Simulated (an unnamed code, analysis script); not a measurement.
**Free-standing triangular Fe monolayer, spacing 2.52 Å: which texture of moments is lowest**

Wanted: the lowest arrangement of moments that fits this cell of a free-standing triangular Fe monolayer, spacing 2.52 Å.

Method: PBE, PAW set soft_1, in the unnamed code.

**1. Starting point**

The cell holds 4 atoms: 4 Fe. Its edges and angles: a = 5.040 Å, b = 5.040 Å, c = 14.000 Å, α = 90.0°, β = 90.0°, γ = 120.0°. It derives from Fe. An idealised lattice of chosen spacing, in vacuum. Vacuum lies along c.

**2. Starting state**

First a free collinear run, to see which state the typed moments lead to.

input.yaml reads:

```yaml
crystal:
  lattice:
    - [5.04, 0.0, 0.0]
    - [-2.52, 4.364768, 0.0]
    - [0.0, 0.0, 14.0]
  atoms:
    - { symbol: Fe, position: [0.0, 0.0, 0.5], spin: 2.8 }
    - { symbol: Fe, position: [0.0, 0.5, 0.5], spin: 2.8 }
    - { symbol: Fe, position: [0.5, 0.0, 0.5], spin: 2.8 }
    - { symbol: Fe, position: [0.5, 0.5, 0.5], spin: 2.8 }
magnetization:
  spin_polarized: true
kpoints:
  mp_grid: { grid: [4, 4, 1] }
hamiltonian:
  xc: pbe
  pseudopotentials: { kind: paw, paw: { folder: soft_1 } }
scf:
  occupations: { method: fermi_dirac, width: 0.05 }
  max_iter: 120
  convergence: { dr2_threshold: 1.0e-08 }
  lower_state_search: "off"
output:
  write_density: true
  write_potential: true
  elf: true
  volumetric_format: npy
```

Launch:

```
$ dft run input.yaml --threads 4 --pin off --max-ram 16384MiB --backend cpu --events-out ev --progress --plain --runs-dir out
```

Numbers of over 12 decimals in the logs are rounded to 6 here.

What it wrote:

```text
Engine: dft, aarch64-unknown-linux-gnu
Pseudopotentials: kind: paw
Pseudopotential: Fe, paw, valence charge 16, recommended cutoff 420 eV (normal), soft_1/Fe.paw
Functional definition: PBE
  parameter kappa = 0.804
  parameter beta = 0.066725
  exchange = pbe_x(kappa = kappa, mu = beta*pi^2/3)
  correlation = pbe_c(beta = beta)
Crystal: 4 atoms, lattice volume = 307.978 Å³
Basis set: ecut = 420 eV, 6101 PW (Γ)
Bands: 46, of which v1, the nominal top of the filled ones, is band 32 counted from 1 (31 counted from 0)
Symmetry: 96 space group operations
Space group: P6/mmm (ITA 191), of the structure as read, at distance tolerance 6.8e-5 Å
Magnetic group: BNS 191.233 (UNI 1463), of the structure as read, at distance tolerance 6.8e-5 Å
k-points: 4 of 16
Non-local potential: Fe, projectors of the file, l = 0: 3, l = 1: 2, l = 2: 3, l = 3: 1
PAW form: soft (Blöchl's): semilocal exchange-correlation on the pseudo side does not see the compensation charge
PAW one-centre angular grid: Fe, 590 points (default); XC on 64 Gauss nodes
Initial density: superposition of atomic densities (neutral atoms: chi_scale 0, normalization atom)
Starting moments: Σ|m| = 11.2 μB on 4 of 4 sites
Initial wavefunctions: pseudopotential atomic-orbital guess
Functional: x = pbe(κ = 0.804, μ = 0.219515), c = pbe(β = 0.066725)
SCF iter   1: F=—  HF=-17916.695796 eV  |F-HF|=—  |Δ(HF+E_count)|=         —  Δρ=2.55e-2 (↑2.55e-2 ↓2.52e-2)  dr2=7.74e0  dr2_m=7.27e-1  M=11.847 μB ∫|m|=11.850 μB  β_m=1.00  ethr=3.10e-3  ⟨swp⟩=9.9  Hψ=1727  notcnv=0  defer=1
preconditioner: auto → Resta (q_TF=auto, 2.100 Å⁻¹)  ε∞=5.2  [insulator: Δε(μ)=0.132 eV  Ē_g=5.873 eV  σ=0.050 eV  W_gap=0.57  n_scr=50 (ndim 8)  ℏωp=12.0 eV  f_vac=0.677  D(μ)=6.33/eV (n_scr^D=38)  ε∞_Penn≈5.2  vacuum switching on, ρ_ref=2.5e-3 e/Å³]
spin=Collinear: Resta preconditioning applied to the charge; magnetization (m = ρ↑ − ρ↓) channel mixes plain (no charge-response kernel on spin).
SCF iter   2: F=—  HF=-17915.939453 eV  |F-HF|=—  |Δ(HF+E_count)|=   7.56e-1  Δρ=1.14e-2 (↑1.00e-2 ↓1.14e-2)  dr2=2.37e0  dr2_m=3.20e-2  M=12.084 μB ∫|m|=12.091 μB  β_m=1.00  ethr=3.10e-3  ⟨swp⟩=2.6  Hψ=695  notcnv=0  defer=31
preconditioner: auto → LDOS  [metal: Δε(μ)=0.052 eV  Ē_g=5.596 eV  σ=0.050 eV  W_gap=0.25  n_scr=50 (ndim 8)  ℏωp=12.0 eV  f_vac=0.677  D(μ)=6.79/eV (n_scr^D=50)]
spin=Collinear: LDOS preconditioning applied to the charge; magnetization (m = ρ↑ − ρ↓) channel mixes plain (no charge-response kernel on spin).
SCF iter   3: F=—  HF=-17915.501666 eV  |F-HF|=—  |Δ(HF+E_count)|=   4.38e-1  Δρ=5.73e-3 (↑5.73e-3 ↓5.21e-3)  dr2=9.77e-1  dr2_m=4.65e-3  M=11.992 μB ∫|m|=12.010 μB  β_m=1.00  ethr=3.10e-3  ⟨swp⟩=2.5  Hψ=543  notcnv=0  defer=31
SCF iter   4: F=—  HF=-17915.307726 eV  |F-HF|=—  |Δ(HF+E_count)|=   1.94e-1  Δρ=5.83e-3 (↑2.35e-3 ↓5.83e-3)  dr2=8.99e-2  dr2_m=1.27e-2  M=11.860 μB ∫|m|=11.884 μB  β_m=0.30  ethr=1.53e-3  ⟨swp⟩=2.5  Hψ=619  notcnv=0  defer=35
SCF iter   5: F=—  HF=-17915.492412 eV  |F-HF|=—  |Δ(HF+E_count)|=   1.85e-1  Δρ=4.70e-3 (↑4.70e-3 ↓3.13e-3)  dr2=2.01e-1  dr2_m=1.91e-2  M=12.117 μB ∫|m|=12.138 μB  β_m=1.00  ethr=1.40e-4  ⟨swp⟩=3.2  Hψ=635  notcnv=0  defer=31
SCF iter   6: F=—  HF=-17915.462292 eV  |F-HF|=—  |Δ(HF+E_count)|=   3.01e-2  Δρ=2.81e-3 (↑2.81e-3 ↓1.48e-3)  dr2=1.58e-2  dr2_m=8.98e-3  M=12.227 μB ∫|m|=12.245 μB  β_m=1.00  ethr=1.40e-4  ⟨swp⟩=2.2  Hψ=605  notcnv=0  defer=31
SCF iter   7: F=—  HF=-17915.484356 eV  |F-HF|=—  |Δ(HF+E_count)|=   2.21e-2  Δρ=1.57e-3 (↑1.57e-3 ↓7.48e-4)  dr2=1.07e-2  dr2_m=3.10e-3  M=12.304 μB ∫|m|=12.321 μB  β_m=1.00  ethr=2.46e-5  ⟨swp⟩=2.2  Hψ=503  notcnv=0  defer=31
SCF iter   8: F=—  HF=-17915.498315 eV  |F-HF|=—  |Δ(HF+E_count)|=   1.40e-2  Δρ=8.77e-4 (↑7.03e-4 ↓8.77e-4)  dr2=3.72e-4  dr2_m=1.70e-3  M=12.366 μB ∫|m|=12.381 μB  β_m=0.30  ethr=1.68e-5  ⟨swp⟩=2.0  Hψ=539  notcnv=0  defer=31
Mixer restart at iter 8: flushing history
spin-set hold released at iteration 8 (site moments contracting): the magnetisation degrees of freedom join the quasi-Newton model from the next iteration; the mixer history was flushed
SCF iter   9: F=—  HF=-17915.511131 eV  |F-HF|=—  |Δ(HF+E_count)|=   1.28e-2  Δρ=1.11e-3 (↑1.11e-3 ↓1.03e-3)  dr2=1.69e-4  dr2_m=3.20e-3  M=12.417 μB ∫|m|=12.431 μB  β_m=0.45  ethr=5.81e-7  ⟨swp⟩=2.0  Hψ=594  notcnv=0  defer=31
SCF iter  10: F=—  HF=-17915.527149 eV  |F-HF|=—  |Δ(HF+E_count)|=   1.60e-2  Δρ=1.03e-3 (↑6.57e-4 ↓1.03e-3)  dr2=4.88e-4  dr2_m=1.98e-3  M=12.554 μB ∫|m|=12.566 μB  β_m=0.69  ethr=2.63e-7  ⟨swp⟩=2.8  Hψ=705  notcnv=0  defer=31
SCF iter  11: F=—  HF=-17915.528470 eV  |F-HF|=—  |Δ(HF+E_count)|=   1.32e-3  Δρ=4.74e-4 (↑4.74e-4 ↓1.55e-4)  dr2=7.31e-4  dr2_m=7.94e-5  M=12.610 μB ∫|m|=12.622 μB  β_m=0.61  ethr=2.63e-7  ⟨swp⟩=2.5  Hψ=705  notcnv=0  defer=31
SCF iter  12: F=—  HF=-17915.528388 eV  |F-HF|=—  |Δ(HF+E_count)|=   8.12e-5  Δρ=8.86e-5 (↑2.06e-5 ↓8.86e-5)  dr2=3.71e-5  dr2_m=3.66e-6  M=12.613 μB ∫|m|=12.624 μB  β_m=0.61  ethr=2.63e-7  ⟨swp⟩=2.2  Hψ=635  notcnv=0  defer=31
SCF iter  13: F=—  HF=-17915.528401 eV  |F-HF|=—  |Δ(HF+E_count)|=   1.26e-5  Δρ=2.58e-5 (↑1.15e-5 ↓2.58e-5)  dr2=5.41e-6  dr2_m=2.07e-7  M=12.613 μB ∫|m|=12.625 μB  β_m=0.72  ethr=5.80e-8  ⟨swp⟩=2.0  Hψ=413  notcnv=0  defer=31
SCF iter  14: F=—  HF=-17915.528393 eV  |F-HF|=—  |Δ(HF+E_count)|=   7.73e-6  Δρ=9.97e-6 (↑9.97e-6 ↓2.65e-6)  dr2=3.14e-7  dr2_m=1.02e-7  M=12.613 μB ∫|m|=12.625 μB  β_m=0.74  ethr=8.46e-9  ⟨swp⟩=2.0  Hψ=460  notcnv=0  defer=31
iter 15 met the thresholds in force, and the SCF goes on: an eigenvalue changes by 1.12 meV, over its tolerance of 0.16 meV (output.eigenvalues, Limitations)
SCF iter  15: F=-17915.528393 eV  HF=-17915.528393 eV  |F-HF|=1.37e-8  |Δ(HF+E_count)|=   1.71e-7  Δρ=1.29e-6 (↑7.00e-7 ↓1.29e-6)  dr2=8.76e-9  dr2_m=1.29e-9  M=12.613 μB ∫|m|=12.625 μB  β_m=0.87  ethr=1.56e-11  ⟨swp⟩=11.8  Hψ=1702  notcnv=0
SCF iter  16: F=-17915.528393 eV  HF=-17915.528393 eV  |F-HF|=1.39e-9  |Δ(HF+E_count)|=   1.43e-8  Δρ=3.68e-7 (↑3.68e-7 ↓1.93e-7)  dr2=3.38e-10  dr2_m=1.68e-10  M=12.613 μB ∫|m|=12.625 μB  ethr=1.37e-11  ⟨swp⟩=2.2  Hψ=978  notcnv=0
SCF 1 converged in 16 iterations: F = -17915.528393 eV  dr2 = 3.38e-10
  greatest PAW one-centre occupation: 1.001 electrons in one spin orbital (limit 2), on the Fe atom at site 3 (counted from 0), in its partial waves of l = 1
WARN: The output density's exchange-correlation potential varies sharply where the density is thin. Do not read a vacuum level from v_tot or v_xc, or from such a field of the output density. On a cell that repeats whose density bears no net charge and no dipole along the vacuum's axis use v_es (v_loc + v_h of the components); under efield.dipole_correction with no amplitude use v_es + v_field, which holds any externa [...]
SCF converged after 16 iterations
an eigenvalue changed by more than its tolerance at an iteration that met the thresholds in force, so the SCF went on 1 time: the last check found none over its tolerance
Magnetization: 12.6130 μB (38.3065 up, 25.6935 down)
Absolute magnetization: 12.6247 μB (∫|ρ↑−ρ↓|, with the PAW one-centre terms)
Spin contamination: 0.1427 ħ² per cell (⟨S²⟩ above its minimum at these occupations)
Per-site moments (μB) at R_I (Å): [(2.992904, 1.039500), (2.992904, 1.039500), (2.992904, 1.039500), (2.992904, 1.039500)]
Free energy (F): -17915.528393 eV
Harris-Foulkes:  -17915.528393 eV  (|F-HF|=1.39e-9)
Internal energy: -17915.484691 eV  (E = F + TS)
E sigma→0 (E₀):  -17915.506542 eV
Entropy (-TS):   -0.043702 eV (-10.925 meV/atom)
Fermi energy:    -1.019998 eV
--- Per-component energies (eV) ---
  E_band       = -2090.660867
  E_kinetic    = 1305.808636
  E_local      = -40808.046793  (includes V_loc(G=0)·N_el)
  E_nonlocal   = 1176.103437
  E_hartree    = 19054.631226
  E_xc         = -430.854122
  E_vxc        = -552.369180  (∫ρ·V_xc dr)
  E_paw        = -5539.963217  (= ΣΔE_a)
  E_vpaw       = -1321.413674  (= ΣTr[D̂ρ^β])
  E_aug_tail   = -0.004304  (compensation charges beyond the density's cutoff)
  E_ewald      = 7326.840446
  E_smearing   = -0.043702  (= −TS)
  E_closure    = -0.000000  (closes the sum)
  Σ components = -17915.528393   (vs F -17915.528393, Δ=0.00e0)
--- Band table (eV; the first three rows and the last of 8) ---
  k-point 0 ↑: bands = [... 28 lower, -3.0624, -2.6066, -2.6066, -2.6066, -2.2583, -2.2583, -1.2975, -1.2975, ... 10 higher]
  k-point 1 ↑: bands = [... 28 lower, -3.0092, -2.8907, -2.7999, -2.7999, -2.5565, -2.3102, -2.1947, -2.1947, ... 10 higher]
  k-point 2 ↑: bands = [... 28 lower, -3.3176, -3.3176, -3.0463, -3.0463, -2.8808, -2.8808, -2.4343, -2.4343, ... 10 higher]
  k-point 3 ↓: bands = [... 28 lower, -0.6125, -0.6019, -0.0257, -0.0257, 0.2617, 0.2617, 0.3476, 0.5219, ... 10 higher]
```

It took 4 s on 4 threads of Arm Neoverse V1, shared host; peak memory 0.63 GiB; 14 s of CPU time.

In the SCF lines HF is the Harris–Foulkes energy and dr2 the Hartree energy of the density residual, in eV; the loop may stop once dr2 is under the threshold and the program's other checks hold. Hψ counts applications of the Hamiltonian.

Spin moment in the atom's sphere by atom:

```tsv
atom	spin moment in the atom's sphere (μB)
Fe1	2.99
Fe2	2.99
Fe3	2.99
Fe4	2.99
```

Tables count atoms from 1; parts of the log count from 0.

The run ends ferromagnetic, with a net moment of 12.6 μB a cell. Only this order was typed.

Spin density in the ca plane at fractional y = 0.000, with atoms of Fe within 0.2 Å of it.

Values in e/Å³, 8 rows by 16 columns, each cell a mean:
```
0.0 0.0 0.0 0.0 0.0 0.0 0.0 1.0 1.5 0.1 0.0 0.0 0.0 0.0 0.0 0.0
0.0 0.0 0.0 0.0 0.0 0.0 0.0 0.0 0.1 0.0 0.0 0.0 0.0 0.0 0.0 0.0
0.0 0.0 0.0 0.0 0.0 0.0 0.0 0.1 0.2 0.0 0.0 0.0 0.0 0.0 0.0 0.0
0.0 0.0 0.0 0.0 0.0 0.0 0.0 1.6 2.5 0.1 0.0 0.0 0.0 0.0 0.0 0.0
0.0 0.0 0.0 0.0 0.0 0.0 0.0 1.0 1.5 0.1 0.0 0.0 0.0 0.0 0.0 0.0
0.0 0.0 0.0 0.0 0.0 0.0 0.0 0.0 0.1 0.0 0.0 0.0 0.0 0.0 0.0 0.0
0.0 0.0 0.0 0.0 0.0 0.0 0.0 0.1 0.2 0.0 0.0 0.0 0.0 0.0 0.0 0.0
0.0 0.0 0.0 0.0 0.0 0.0 0.0 1.6 2.5 0.1 0.0 0.0 0.0 0.0 0.0 0.0
```
Columns run along c (14.0 Å), rows up along a (5.0 Å). Atoms in or near the plane, at fractional coordinates: Fe at (0.50, 0.00), Fe at (0.50, 0.50).

Valence density in the ca plane at fractional y = 0.000, with atoms of Fe within 0.2 Å of it. It is the smooth field of the valence electrons, not physical close to the nuclei.

Ten steps, logarithmic in the rise over the least value, from '0' (0 e/Å³) to '9' (27 e/Å³), each cell a mean:
```
0000000000000000015897300000000000000000
0000000000000000012554100000000000000000
0000000000000000001221100000000000000000
0000000000000000001111100000000000000000
0000000000000000001332100000000000000000
0000000000000000014776200000000000000000
0000000000000000015998410000000000000000
0000000000000000015897300000000000000000
0000000000000000012554100000000000000000
0000000000000000001221100000000000000000
0000000000000000001111100000000000000000
0000000000000000001332100000000000000000
0000000000000000014776200000000000000000
0000000000000000015998410000000000000000
```
Columns run along c (14.0 Å), rows up along a (5.0 Å). Atoms in or near the plane, at fractional coordinates: Fe at (0.50, 0.00), Fe at (0.50, 0.50).

ELF in the ca plane at fractional y = 0.000, with atoms of Fe within 0.2 Å of it. It is the smooth field of the valence electrons, not physical close to the nuclei.

Ten even steps from '0' (0.00) to '9' (0.88), each cell a mean:
```
0000000000000000113785211000000000000000
0000000000000001112333211100000000000000
0000000000000011332222332100000000000000
0000000000000012333223332100000000000000
0000000000000001222222222100000000000000
0000000000000001113564211000000000000000
0000000000000000114896211000000000000000
0000000000000000113785211000000000000000
0000000000000001112333211100000000000000
0000000000000011332222332100000000000000
0000000000000012333223332100000000000000
0000000000000001222222222100000000000000
0000000000000001113564211000000000000000
0000000000000000114896211000000000000000
```
Columns run along c (14.0 Å), rows up along a (5.0 Å). Atoms in or near the plane, at fractional coordinates: Fe at (0.50, 0.00), Fe at (0.50, 0.50).

**3. The same state on a denser mesh**

Levels at the Fermi energy are partly filled, so moments and energy differences can hang on the k-mesh, and the state is solved again on a denser one.

input.yaml, the sections that differ from step 2:

```yaml
crystal:
  lattice:
    - [5.04, 0.0, 0.0]
    - [-2.52, 4.364768, 0.0]
    - [0.0, 0.0, 14.0]
  atoms:
    - { symbol: Fe, position: [0.0, 0.0, 0.5], spin: 2.99 }
    - { symbol: Fe, position: [0.0, 0.5, 0.5], spin: 2.99 }
    - { symbol: Fe, position: [0.5, 0.0, 0.5], spin: 2.99 }
    - { symbol: Fe, position: [0.5, 0.5, 0.5], spin: 2.99 }
kpoints:
  mp_grid: { grid: [12, 12, 1] }
basis:
  ecutwfc: 420.0
checkpoint:
  read: start
  write: ck
  compress: false
  write_wavefunctions: false
  write_every: 100000
# magnetization, hamiltonian, scf: as in step 2
# output: removed
```

What it wrote:

```text
[...]
Absolute magnetization: 11.8830 μB (∫|ρ↑−ρ↓|, with the PAW one-centre terms)
[...]
Per-site moments (μB) at R_I (Å): [(2.843804, 1.039500), (2.843804, 1.039500), (2.843804, 1.039500), (2.843804, 1.039500)]
Free energy (F): -17915.586269 eV
[...]
Internal energy: -17915.543151 eV  (E = F + TS)
E sigma→0 (E₀):  -17915.564710 eV
Entropy (-TS):   -0.043119 eV (-10.780 meV/atom)
Fermi energy:    -1.026425 eV
[...]
[key lines of the parts left out:]
SCF converged after 9 iterations
Magnetization: 11.6580 μB (37.8290 up, 26.1710 down)
```

Elapsed: 8.6 s, on 4 threads; peak memory 0.88 GiB; 33 s of CPU time.

Spin moment in the atom's sphere by atom:

```tsv
atom	spin moment in the atom's sphere (μB)
Fe1	2.84
Fe2	2.84
Fe3	2.84
Fe4	2.84
```

The run ends ferromagnetic, with a net moment of 11.7 μB a cell, against 12.6 μB on the first mesh.

Signs and angles in the names of the patterns follow the order of the magnetic atoms in the input, which need not be their order in space.

In the spinor runs that follow the search for lower states is off.

**4. Start: ferro, directions locked**

The parallel pattern comes first. A lock holds the typed directions and leaves the sizes free.

input.yaml, the sections that differ from step 3:

```yaml
crystal:
  lattice:
    - [5.04, 0.0, 0.0]
    - [-2.52, 4.364768, 0.0]
    - [0.0, 0.0, 14.0]
  atoms:
    - { symbol: Fe, position: [0.0, 0.0, 0.5], spin: 2.84, spin_axis: [0.0, 0.0, 1.0] }
    - { symbol: Fe, position: [0.0, 0.5, 0.5], spin: 2.84, spin_axis: [0.0, 0.0, 1.0] }
    - { symbol: Fe, position: [0.5, 0.0, 0.5], spin: 2.84, spin_axis: [0.0, 0.0, 1.0] }
    - { symbol: Fe, position: [0.5, 0.5, 0.5], spin: 2.84, spin_axis: [0.0, 0.0, 1.0] }
magnetization:
  noncollinear: true
  spin_locking: { lock_directions: true }
# kpoints, hamiltonian, scf, basis: as in step 3
# checkpoint: removed
```

Launch:

```
$ dft run input.yaml --threads 2 --pin off --max-ram 8192MiB --backend cpu --events-out ev --progress --plain --runs-dir out
```

What it wrote:

```text
[...]
Crystal: 4 atoms, lattice volume = 307.978 Å³
Basis set: ecut = 420 eV, 6101 PW (Γ)
Bands: 78, of which v1, the nominal top of the filled ones, is band 64 counted from 1 (63 counted from 0)
Symmetry: 96 space group operations + 96 with time reversal
Moments: of one size on atoms that these operations exchange, one fixing the others by the rotation that the starting moments gave each, and all in one plane where the starting moments lie in one or along one axis (crystal.symmetry.detect: false holds none)
k-points: 19 of 144
[...]
Starting moments: Σ|m| = 11.36 μB on 4 of 4 sites
[...]
SCF iter  12: F=-17915.586269 eV  HF=-17915.586269 eV  |F-HF|=3.16e-9  |Δ(HF+E_count)|=   3.26e-9  Δρ=1.09e-6  dr2=3.84e-9  dr2_m=1.94e-10  ethr=3.51e-11  |M|=1.17e1 ∫|m|=1.19e1 μB  |m|>n=4.2e-2 m-floor=4.3e-2 τ_xc=6.6e-13 mc-row=4.3e-2  ⟨swp⟩=4.1  Hψ=3050  notcnv=0  defer=1
SCF 1 converged in 12 iterations: F = -17915.586269 eV  dr2 = 3.84e-9
[...]
SCF converged after 12 iterations
Stability not checked: this state was not tested for a lower state beside it, because a magnetisation constraint still acts at the end of the SCF (magnetization_constraint; see scf.lower_state_search)
Magnetization: |M| = 11.6580 μB,  M = (-0.0000, +0.0000, +11.6580) μB
Absolute magnetization: 11.8830 μB (∫|m|, with the PAW one-centre terms)
  site 0: m = (-0.0000, +0.0000, +2.8438) μB, |m| = 2.8438 μB  (R = 1.04 Å)
  site 1: m = (-0.0000, +0.0000, +2.8438) μB, |m| = 2.8438 μB  (R = 1.04 Å)
  site 2: m = (-0.0000, +0.0000, +2.8438) μB, |m| = 2.8438 μB  (R = 1.04 Å)
  site 3: m = (-0.0000, +0.0000, +2.8438) μB, |m| = 2.8438 μB  (R = 1.04 Å)
--- Magnetisation constraints (ε_frz = 1.0e-4 eV) ---
  site  kind           target                            achieved (μB)             |Δ|max (μB)  g (eV/μB)                     λ_eff  esc  ok   flags
  0     per_site_axis  ê (+0.000, +0.000, +1.000) ≥0.00  (-0.000, +0.000, +2.844)  6.26e-12     (-1.3e-11, +5.5e-48, +0.0e0)  1.000  0    yes
  1     per_site_axis  ê (+0.000, +0.000, +1.000) ≥0.00  (-0.000, +0.000, +2.844)  6.26e-12     (-1.3e-11, +5.5e-48, +0.0e0)  1.000  0    yes
  2     per_site_axis  ê (+0.000, +0.000, +1.000) ≥0.00  (-0.000, +0.000, +2.844)  6.26e-12     (-1.3e-11, +5.5e-48, +0.0e0)  1.000  0    yes
  3     per_site_axis  ê (+0.000, +0.000, +1.000) ≥0.00  (-0.000, +0.000, +2.844)  6.26e-12     (-1.3e-11, +5.5e-48, +0.0e0)  1.000  0    yes
Free energy (F): -17915.586269 eV
[...]
Internal energy: -17915.543151 eV  (E = F + TS)
E sigma→0 (E₀):  -17915.564710 eV
Entropy (-TS):   -0.043118 eV (-10.780 meV/atom)
Fermi energy:    -1.026458 eV
[...]
```

Wall time 72 s (2 threads); peak memory 1.1 GiB.

It ends ferromagnetic; the largest site carries 2.84 μB.

Spin moment in the atom's sphere by atom:

```tsv
atom	x (μB)	y (μB)	z (μB)	size
Fe1	0.00	0.00	2.84	2.84
Fe2	0.00	0.00	2.84	2.84
Fe3	0.00	0.00	2.84	2.84
Fe4	0.00	0.00	2.84	2.84
```

**5. Start: tetrahedral, directions locked**

A symmetric pattern; a run keeps it where it is stationary. A lock holds the typed directions and leaves the sizes free.

input.yaml, the sections that differ from step 4:

```yaml
crystal:
  lattice:
    - [5.04, 0.0, 0.0]
    - [-2.52, 4.364768, 0.0]
    - [0.0, 0.0, 14.0]
  atoms:
    - { symbol: Fe, position: [0.0, 0.0, 0.5], spin: 2.84, spin_axis: [0.57735, 0.57735, 0.57735] }
    - { symbol: Fe, position: [0.0, 0.5, 0.5], spin: 2.84, spin_axis: [0.57735, -0.57735, -0.57735] }
    - { symbol: Fe, position: [0.5, 0.0, 0.5], spin: 2.84, spin_axis: [-0.57735, 0.57735, -0.57735] }
    - { symbol: Fe, position: [0.5, 0.5, 0.5], spin: 2.84, spin_axis: [-0.57735, -0.57735, 0.57735] }
output:
  write_density: true
  write_potential: true
  elf: true
  volumetric_format: npy
# kpoints, hamiltonian, scf, basis, magnetization: as in step 4
```

What it wrote:

```text
[...]
Crystal: 4 atoms, lattice volume = 307.978 Å³
Basis set: ecut = 420 eV, 6101 PW (Γ)
Bands: 78, of which v1, the nominal top of the filled ones, is band 64 counted from 1 (63 counted from 0)
Symmetry: 48 space group operations + 48 with time reversal
[...]
k-points: 19 of 144 (time reversal used)
[...]
Starting moments: Σ|m| = 11.36 μB on 4 of 4 sites
[...]
k-point 0: bands = [... 60 lower, -0.7575, -0.7575, -0.4674, -0.4674, -0.0497, -0.0497, 0.0372, 0.0372, ... 10 higher]
  k-point 1: bands = [... 60 lower, -0.7670, -0.7670, -0.4687, -0.4687, -0.1074, -0.1074, -0.0139, -0.0139, ... 10 higher]
  k-point 2: bands = [... 60 lower, -0.7350, -0.7350, -0.5584, -0.5584, -0.4718, -0.4718, -0.3856, -0.3856, ... 10 higher]
  k-point 18: bands = [... 60 lower, -1.6014, -1.6014, -0.9885, -0.9885, -0.7011, -0.7011, -0.6923, -0.6923, ... 10 higher]
[key lines of the parts left out:]
SCF converged after 12 iterations
Magnetization: |M| = 0.0000 μB,  M = (+0.0000, -0.0000, -0.0000) μB
Free energy (F): -17914.853520 eV
Fermi energy:    -0.864044 eV
```

Wall time 92 s (2 threads); peak memory 1.6 GiB; 3 min of CPU time.

It ends non-coplanar compensated; the largest site carries 2.65 μB.

Spin moment in the atom's sphere by atom:

```tsv
atom	x (μB)	y (μB)	z (μB)	size
Fe1	1.53	1.53	1.53	2.65
Fe2	1.53	-1.53	-1.53	2.65
Fe3	-1.53	1.53	-1.53	2.65
Fe4	-1.53	-1.53	1.53	2.65
```

(Part 1 of 2 ends here.)

[Logs and program files are shortened in this print: banners, set-up blocks, solver, clock and traceback lines can be left out without a mark of their own.]

[Logs are printed without paths, hosts, clocks, repeated set-up lines and the standing remarks that a program may print on its own settings, such as how far it seeks lower states.]

[Hosts, paths, dates, database ids (printed as entryN), source tags and the programs' standing remarks are cut or masked in the printed files.]
